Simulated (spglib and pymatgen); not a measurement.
Space group P4/mbm (No. 127); a = b = 7.6786 Å, c = 3.6846 Å, α = β = γ = 90.00°

```tsv
atom	site	symmetry	x	y	z
Dy	4h	m.2m	0.3277	0.1723	0.5000
Cd	2a	4/m..	0.0000	0.0000	0.0000
Pd	4g	m.2m	0.1286	0.3714	0.0000
```

Q: Compute the powder pattern for Ag Kα radiation (λ = 0.560885 Å).

A: Simulated powder pattern, Ag Kα, λ = 0.560885 Å (kinematic, ideal powder, no thermal factors, no anomalous dispersion; the 30 strongest lines at most, above 1 %, up to 2θ = 30°):

```json
[
 {"2θ (°)": "5.92", "I/Imax (%)": "3.7", "hkl": "(110)"},
 {"2θ (°)": "9.37", "I/Imax (%)": "3.9", "hkl": "(210)"},
 {"2θ (°)": "10.56", "I/Imax (%)": "3.4", "hkl": "(111)"},
 {"2θ (°)": "11.86", "I/Imax (%)": "9.1", "hkl": "(220)"},
 {"2θ (°)": "12.11", "I/Imax (%)": "30", "hkl": "(201)"},
 {"2θ (°)": "12.82", "I/Imax (%)": "100", "hkl": "(211)"},
 {"2θ (°)": "13.26", "I/Imax (%)": "42", "hkl": "(310)"},
 {"2θ (°)": "15.13", "I/Imax (%)": "6.0", "hkl": "(320)"},
 {"2θ (°)": "16.80", "I/Imax (%)": "3.9", "hkl": "(400)"},
 {"2θ (°)": "17.32", "I/Imax (%)": "9.1", "hkl": "(410)"},
 {"2θ (°)": "17.50", "I/Imax (%)": "3.5", "hkl": "(321)"},
 {"2θ (°)": "17.51", "I/Imax (%)": "15", "hkl": "(002)"},
 {"2θ (°)": "17.83", "I/Imax (%)": "7.2", "hkl": "(330)"},
 {"2θ (°)": "18.80", "I/Imax (%)": "4.1", "hkl": "(420)"},
 {"2θ (°)": "19.43", "I/Imax (%)": "16", "hkl": "(411)"},
 {"2θ (°)": "19.88", "I/Imax (%)": "9.5", "hkl": "(331)"},
 {"2θ (°)": "21.20", "I/Imax (%)": "3.7", "hkl": "(222)"},
 {"2θ (°)": "22.03", "I/Imax (%)": "20", "hkl": "(312)"},
 {"2θ (°)": "23.21", "I/Imax (%)": "11", "hkl": "(511)"},
 {"2θ (°)": "23.22", "I/Imax (%)": "3.4", "hkl": "(322)"},
 {"2θ (°)": "23.85", "I/Imax (%)": "3.7", "hkl": "(440)"},
 {"2θ (°)": "24.35", "I/Imax (%)": "14", "hkl": "(521)"},
 {"2θ (°)": "24.73", "I/Imax (%)": "6.4", "hkl": "(412)"},
 {"2θ (°)": "25.09", "I/Imax (%)": "5.2", "hkl": "(332)"},
 {"2θ (°)": "25.32", "I/Imax (%)": "4.9", "hkl": "(600)"},
 {"2θ (°)": "25.44", "I/Imax (%)": "3.4", "hkl": "(441)"},
 {"2θ (°)": "28.07", "I/Imax (%)": "10", "hkl": "(213)"},
 {"2θ (°)": "28.15", "I/Imax (%)": "5.5", "hkl": "(621)"},
 {"2θ (°)": "28.47", "I/Imax (%)": "3.9", "hkl": "(541)"},
 {"2θ (°)": "29.74", "I/Imax (%)": "3.6", "hkl": "(442)"}
]
```

The structure is the DFT-relaxed one (GGA, GGA+U or r2SCAN) of Materials Project entry mp-12977. By spglib and pymatgen, symprec 0.01 Å.
